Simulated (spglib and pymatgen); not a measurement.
Total pair distribution g(r) of the ideal crystal, all pairs weighted alike, broadened by a Gaussian of σ = 0.08 Å:

```
r (Å) | g(r)
      2.4 |  0.00
      2.5 |  0.06
      2.6 | ####### 1.17
      2.7 | ############################## 4.72
      2.8 | ########################## 4.01
      2.9 | ##### 0.72
      3.0 |  0.03
      3.1 |  0.01
      3.2 | # 0.19
      3.3 | ######## 1.22
      3.4 | ########## 1.63
      3.5 | ### 0.46
      3.6 |  0.05
      3.7 | ## 0.28
      3.8 | ####### 1.07
      3.9 | ############# 2.03
      4.0 | ########## 1.55
      4.1 | ## 0.36
      4.2 | ##### 0.73
      4.3 | ################ 2.51
      4.4 | ###################### 3.52
      4.5 | ######### 1.47
      4.6 | ### 0.45
      4.7 | ######## 1.19
      4.8 | ###### 0.98
      4.9 | # 0.18
      5.0 | # 0.15
      5.1 | ######## 1.24
      5.2 | ############## 2.20
      5.3 | ##### 0.86
      5.4 | ### 0.44
      5.5 | #### 0.68
      5.6 | ### 0.51
      5.7 | #### 0.63
      5.8 | ## 0.29
      5.9 |  0.03
      6.0 | # 0.11
```

Pick the candidate that matches the pair distribution.
A) TiCr2, Fd-3m, origin choice 1 (No. 227), a = b = c = 6.8261 Å, α = β = γ = 90.00°
B) CrB2, P6/mmm (No. 191), a = b = 2.9593 Å, c = 3.0319 Å, α = β = 90.00°, γ = 120.00°
C) MoI2, Cmce (No. 64), a = 16.5048 Å, b = 12.7812 Å, c = 12.7832 Å, α = β = γ = 90.00°
D) CrI2, C2/m (No. 12), a = 7.8709 Å, b = 3.9470 Å, c = 8.0964 Å, α = γ = 90.00°, β = 115.40°

D, CrI2, C2/m (No. 12), a = 7.8709 Å, b = 3.9470 Å, c = 8.0964 Å, α = γ = 90.00°, β = 115.40°

Other candidates: TiCr2, DFT-relaxed, Materials Project mp-1425; MoI2, DFT-relaxed, Materials Project mp-1198690; CrB2, DFT-relaxed, Materials Project mp-374.

Coordinates from mp-27215 of the Materials Project (computed, not measured). (spglib and pymatgen; tolerance 0.01 Å.)
